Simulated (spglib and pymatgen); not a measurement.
Film: TbZn12, I4/mmm (No. 139), a = b = 8.7900 Å, c = 5.0870 Å, α = β = γ = 90.00°.

Substrate: ZnO, P6₃mc (No. 186), a = b = 3.2373 Å, c = 5.2221 Å, α = β = 90.00°, γ = 120.00°; face (100).

Question: How well do low-index faces of TbZn12 match ZnO (100)? Give a small common cell within about 3 % in length and 1 % in angle.

Answer: One answer among several that fit: lattice matching after Zur and McGill, cells up to 250 Å², about 3 % in length and 1 % in angle, strain as put on the film; geometry alone, chemistry at the interface ignored.

```
film face  film meshes  substrate meshes  area (Å²)  side 1 (Å)  side 2 (Å)  angle (°)  strain 1 (%)  strain 2 (%)
---------  -----------  ----------------  ---------  ----------  ----------  ---------  ------------  ------------
(001)             none                 –          –           –           –          –             –             –
(100)                3                 8      135.2        5.22       25.90       90.0          +2.7          -1.8
(110)                5                 9      152.2        9.71       15.67       90.0          -1.3          -2.5
(101)             none                 –          –           –           –          –             –             –
```

ZnO: The structure is the DFT-relaxed one (GGA, GGA+U or r2SCAN) of Materials Project entry mp-2133.

The structure is the DFT-relaxed one (GGA, GGA+U or r2SCAN) of Materials Project entry mp-1104493. (spglib and pymatgen; tolerance 0.01 Å.)
